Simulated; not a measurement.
Members of the series B-XY, Y = methyl; each row names its spin state. Isolated molecules, 0 K electronic values unless said otherwise. One relaxed conformer stands for each flexible species; it need not be the lowest. Strings in code marks are SMILES.

Quantity: adiabatic spin-state energy, in eV. The DFT solution of `C[B-]C#N`, `C[B-][SiH3]`, `C[B-][AlH2]`, `[C-]#[N+][B-]C` and `[BH-]C` is unstable or spin-contaminated; the geometry comes from it.

Level 1: r2SCAN0/aug-cc-pVTZ // B3LYP-D3(BJ)/def2-TZVPD

| species | level 1 |
|---|---|
| `C[B-]C#N`: multiplicity 3 minus multiplicity 1 | -0.47 |
| `C[B-]N`: multiplicity 3 minus multiplicity 1 | 0.140 |
| `C[B-]Cl`: multiplicity 3 minus multiplicity 1 | ___ |
| `C[B-]O`: multiplicity 3 minus multiplicity 1 | 0.294 |
| `C#C[B-]C`: multiplicity 3 minus multiplicity 1 | -0.323 |
| `B[B-]C`: multiplicity 3 minus multiplicity 1 | 0.51 |
| `C[B-]F`: multiplicity 3 minus multiplicity 1 | 0.66 |
| `C[B-][SiH3]`: multiplicity 3 minus multiplicity 1 | ___ |
| `C[B-][AlH2]`: multiplicity 3 minus multiplicity 1 | -0.171 |
| `[C-]#[N+][B-]C`: multiplicity 3 minus multiplicity 1 | -0.085 |
| `C[B-]C`: multiplicity 3 minus multiplicity 1 | 0.217 |
| `[BH-]C`: multiplicity 3 minus multiplicity 1 | ___ |

Q: Fill in the missing entries.

A: 
- `C[B-]Cl`: multiplicity 3 minus multiplicity 1, level 1: 0.385
- `C[B-][SiH3]`: multiplicity 3 minus multiplicity 1, level 1: -0.52
- `[BH-]C`: multiplicity 3 minus multiplicity 1, level 1: -0.181
